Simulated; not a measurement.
# What CsBaSi (built on the sites of a database entry of BaLiSi) distorts into, part 3 of 3

Wanted: the energy along a soft mode of CsBaSi (built on the sites of a database entry of BaLiSi) and the structure at the end.

DFT PBEsol, scalar-relativistic, plane waves, PAW.

So far. Step 5 (Energy along the mode, all amplitudes (two of the runs …): The lowest of the steps tried is the last one, at 0.6 Å, 121 meV/atom below the parent; the bottom of the well need not coincide with a step. Step 7 (The new phase in its own primitive cell): The largest force component left is 0.75 meV/Å and the pressure is -0.001 GPa, within the tolerances set. The cell now holds 36.35 Å³/atom. The relaxed cell has a = 5.717, c = 7.707 Å (conventional setting).

The structure was built from a prototype and need not be the compound's stable phase.

## Step 8: Modes of the new phase, k-mesh 6×6×4

A relaxed structure may still be a saddle point, so its zone-centre modes are computed. No field response is asked, since the mesh shows no gap.

File input.yaml:

```yaml
crystal:
  lattice:
    - [5.7166352328, 0.0, 0.0]
    - [-2.8583176164, 4.9507513357, 0.0]
    - [0.0, 0.0, 7.7072063382]
  atoms:
    - { symbol: Ba, position: [0.3333333333, 0.6666666667, 0.0] }
    - { symbol: Ba, position: [0.3333333333, 0.6666666667, 0.5] }
    - { symbol: Cs, position: [0.0, 0.0, 0.2618400214] }
    - { symbol: Cs, position: [0.0, 0.0, 0.7381599786] }
    - { symbol: Si, position: [0.6666666667, 0.3333333333, 0.1546006715] }
    - { symbol: Si, position: [0.6666666667, 0.3333333333, 0.8453993285] }
kpoints:
  mp_grid: { grid: [6, 6, 4] }
hamiltonian:
  xc: pbesol
scf:
  occupations: { method: methfessel_paxton, width: 0.15 }
output:
  eigenvalues: true
phonons:
  method: dfpt
```

The run is started by

```console
$ dft run input.yaml --threads 8 --pin off --max-ram 14336MiB --backend cpu --events-out ev --progress --plain --runs-dir out
```

Numbers of over 12 decimals in the logs are rounded to 6 here.

Output:

```text
[...]
Crystal: 6 atoms, lattice volume = 218.127 Å³
Basis set: ecut = 420 eV, 4261 PW (Γ), exchange–correlation on 80×80×108 points (8 copies of the dense FFT grid, shifted against one another)
Bands: 29, of which v1, the nominal top of the filled ones, is band 23 counted from 1 (22 counted from 0)
Symmetry: 12 space group operations
k-points: 47 of 144 (irreducible under 2 space group operations, time reversal used)
[...]
SCF iter   1: F=—  HF=-24138.734192 eV  |F-HF|=—  |Δ(HF+E_count)|=         —  Δρ=4.88e-3  dr2=2.02e-1  ethr=1.77e-3  ⟨swp⟩=10.6  Hψ=8398  notcnv=0
[...]
SCF iter  11: F=-24138.694090 eV  HF=-24138.694090 eV  |F-HF|=1.46e-11  |Δ(HF+E_count)|=  3.64e-12  S|Δr|=    0.00e0  Δρ=2.45e-8  dr2=3.39e-12  ethr=1.00e-12  ⟨swp⟩=8.7  Hψ=7198  notcnv=0
SCF 1 converged in 11 iterations: F = -24138.694090 eV  dr2 = 3.39e-12
[...]
DFPT response loops at Γ: preconditioner auto → Kerker (q_TF=auto, 2.105 Å⁻¹) (partly filled bands, converged f_vac=0.000); β = 1.00, the filter's whole step (`scf.mixing.beta` (0.50) is not read by the response loops under this deck's `scf.mixing.preconditioner`; to damp them name `kerker` or `kerker_dos`, under which they read `scf.mixing.beta`, and type it under 1.00, their step now; both keys bind the ground state too); Broyden in place of MSR1
SCF converged after 11 iterations
[...]
Free energy (F): -24138.694090 eV
[...]
Internal energy: -24138.676966 eV  (E = F + TS)
E sigma→0 (E₀):  -24138.689809 eV
Entropy (-TS):   -0.017124 eV (-2.854 meV/atom)
Fermi energy:    8.053758 eV
[...]
--- Band table (eV; the first three rows and the last of 47) ---
  k-point 0: bands = [... 19 lower, 6.1580, 6.1580, 7.0553, 7.0553, 7.7580, 8.2218, 8.2218, 8.5778, ... 2 higher]
  k-point 1: bands = [... 19 lower, 6.1049, 6.1049, 7.2102, 7.2102, 8.1164, 8.4008, 8.4008, 8.8615, ... 2 higher]
  k-point 2: bands = [... 19 lower, 6.0653, 6.5004, 7.3466, 7.3466, 8.2314, 8.8744, 8.8744, 9.1688, ... 2 higher]
  k-point 46: bands = [... 19 lower, 6.4084, 6.7307, 7.3515, 8.0961, 8.4385, 8.6680, 9.0622, 9.5023, ... 2 higher]
--- Phonons (Γ-DFPT): 8 representative perturbations + reference, on 47 of 144 k-points (Σ response iterations 25) ---
  k mesh reduced under 2 symmetry operations, with k and −k counted as one. Each operation leaves every solved perturbation unchanged. A smaller set is not used because it would not reduce the number of displacements times k-points to solve
  ASR residual: 2.958e-5 → 0.000e0 eV/Å²; symmetrization residual: 6.147e-6 eV/Å²
  ASR residual per site (eV/Å²): 1.55e-5 1.32e-5 2.96e-5 2.96e-5 7.84e-6 7.84e-6
  Γ frequencies (cm⁻¹): -53.20 0.00 0.00 0.00 33.19 33.19 37.19 40.43 40.43 54.21 87.11 87.11 92.94 159.65 159.65 161.35 161.35 325.84
  non-analytic LO–TO correction: not included (Born effective charges unavailable; polar crystals: no LO–TO splitting at Γ)
```

It took 45 s on 8 threads of Arm Neoverse V2, shared host; peak memory 1.8 GiB.

This step gave:

* sum-rule residual before enforcement: 2.96e-5 eV/Å²
* highest optical mode at the zone centre (no LO-TO term): 325.8 cm⁻¹
* lowest optical zone-centre mode: -53.2 cm⁻¹

Patterns of degenerate modes are one choice out of their space. The modes at Γ (shares of kinetic energy by element, %) (negative means imaginary):

| mode | frequency (cm⁻¹) | symmetry | Ba % | Cs % | Si % |
| --- | --- | --- | --- | --- | --- |
| 1 | -53.2 | A2'' | 24 | 5 | 71 |
| 2 | 0.0 | acoustic | 46 | 45 | 9 |
| 3 | 0.0 | acoustic | 46 | 45 | 9 |
| 4 | 0.0 | acoustic | 46 | 45 | 9 |
| 5 | 33.2 | E' | 87 | 6 | 8 |
| 6 | 33.2 | E' | 87 | 6 | 8 |
| 7 | 37.2 | A2'' | 50 | 50 | 0 |
| 8 | 40.4 | E'' | 0 | 86 | 14 |
| 9 | 40.4 | E'' | 0 | 86 | 14 |
| 10 | 54.2 | A1' | 0 | 100 | 0 |
| 11 | 87.1 | E' | 60 | 40 | 0 |
| 12 | 87.1 | E' | 60 | 40 | 0 |
| 13 | 92.9 | A2'' | 81 | 0 | 19 |
| 14 | 159.7 | E' | 7 | 10 | 83 |
| 15 | 159.7 | E' | 7 | 10 | 83 |
| 16 | 161.3 | E'' | 0 | 14 | 86 |
| 17 | 161.3 | E'' | 0 | 14 | 86 |
| 18 | 325.8 | A1' | 0 | 0 | 100 |

Displacements in mode 1 (-53.2 cm⁻¹), the largest set to 1:
```
Ba1  0.00  0.00  0.16
Ba2  0.00  0.00 -0.33
Cs3  0.00  0.00 -0.12
Cs4  0.00  0.00 -0.12
Si5  0.00  0.00  1.00
Si6  0.00  0.00  1.00
```

Displacements in mode 18 (325.8 cm⁻¹), the largest set to 1:
```
Ba1  0.00  0.00  0.00
Ba2  0.00  0.00  0.00
Cs3  0.00  0.00  0.00
Cs4  0.00  0.00  0.00
Si5  0.00  0.00  1.00
Si6  0.00  0.00 -1.00
```

Before it was imposed, the acoustic sum rule was missed by 3.0e-5 eV/Å². Small misses are needed for a sound result but don't prove that mesh and cutoff are converged. The lowest optical mode is imaginary, 53.2i cm⁻¹, so the energy falls along it.

## Step 9: The phases reached

The phases reached along the modes that were followed are set side by side.

Energies are those of the first relaxation, on the mesh of the frozen mode; space group, volume and gap are those of the last relaxation. Phases, by row:

| mode frozen in | space group | energy from parent (meV/atom) | volume (Å³/atom) | gap on mesh (eV) | lowest zone-centre optical mode (cm⁻¹) | largest shift (Å) |
| --- | --- | --- | --- | --- | --- | --- |
| parent | P-6m2 | 0 | 35.14 | 0 | – | – |
| q = (0, -0.5, -0.5), 187i cm⁻¹ | I4/mmm | -368.6 | 46.49 | 0 | 10.9 | 2.608 |
| q = (0, 0, -0.5), 181i cm⁻¹ | P-6m2 | -132.5 | 36.35 | 0 | -53.2 | 0.733 |

## Step 10: Summary of results

- unstable mode of the parent: q = (0, 0, -0.5), 181i cm⁻¹
- depth at the lowest point sampled: 121 meV/atom
- largest atomic shift at that point: 0.6 Å
- space group reached (within 0.01 Å): P-6m2
- energy gained over the parent (first relaxation, on the mesh of the frozen mode): 133 meV/atom
- volume per atom, phase reached: 36.4 Å³
- lowest optical zone-centre mode, phase reached: -53.2 cm⁻¹
- highest optical mode at the zone centre (no LO-TO term), phase reached: 326 cm⁻¹

What this shows: Along this mode the structure falls into P-6m2, 133 meV/atom below the parent. At the parent's cell the well is 120.7 meV/atom deep on the steps tried, with its lowest point at a shift of 0.6 Å. That is the last step tried, so the steps alone don't bracket the bottom of the well. Relaxing atoms and cell changes the gain by +11.83 meV/atom against the lowest step (energies at zero smearing). The end point has the space group of the parent. The new phase still has an imaginary mode at the zone centre of its cell, so it is a saddle point on the way to a lower structure. Of the 2 patterns followed to their end from this parent, this one ends 236 meV/atom above the lowest, I4/mmm. Each path keeps the symmetry of its pattern, so a lower phase may lie along a pattern not tried. The q mesh stands for a supercell only 7.2 Å across, so branches between the solved wavevectors are rough. With no gap, or one that is small against the smearing, the frequencies hang on the k mesh and the smearing, most of all near Kohn anomalies. The phonon runs are without spin polarisation, although the cell has an odd electron count. Spin-orbit coupling is left out, which can matter for the heavy elements here. The starting cell was built on a prototype and not taken from a measurement, so the phase need not exist.

[Logs are printed without paths, hosts, clocks, repeated set-up lines and the standing remarks that a program may print on its own settings, such as how far it seeks lower states.]

[Hosts, paths, dates, database ids (printed as entryN), source tags and the programs' standing remarks are cut or masked in the printed files.]
